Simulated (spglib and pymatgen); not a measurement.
Simulated powder pattern, Cu Kα, λ = 1.54184 Å (kinematic, ideal powder, no thermal factors, no anomalous dispersion; the 14 strongest lines at most, above 1 %, up to 2θ = 90°):

```
2θ (°)  I/Imax (%)
------  ----------
20.68           13
35.75          100
38.91           75
41.04           86
41.66           28
41.86           56
43.68           17
44.85           18
64.24           19
66.35           31
67.83           20
68.42           26
75.75           28
88.61           16
```

Problem. To which candidate does the pattern belong?
A) ZnS, P6₃mc (No. 186), a = b = 3.8089 Å, c = 12.4526 Å, α = β = 90.00°, γ = 120.00°
B) TaZn2, P6₃/mmc (No. 194), a = b = 5.0633 Å, c = 8.1557 Å, α = β = 90.00°, γ = 120.00°
C) Ta6Zn7, R-3m, hexagonal axes (No. 166), a = b = 5.0226 Å, c = 27.3387 Å, α = β = 90.00°, γ = 120.00°
D) TaC, Fm-3m (No. 225), a = b = c = 4.4678 Å, α = β = γ = 90.00°

Solution. C, Ta6Zn7, R-3m, hexagonal axes (No. 166), a = b = 5.0226 Å, c = 27.3387 Å, α = β = 90.00°, γ = 120.00°

Other candidates: ZnS, DFT-relaxed, Materials Project mp-10281; TaC, DFT-relaxed, Materials Project mp-1086; TaZn2, DFT-relaxed, Materials Project mp-1102895.

The structure is the DFT-relaxed one (GGA, GGA+U or r2SCAN) of Materials Project entry mp-1105040. By spglib and pymatgen, symprec 0.01 Å.
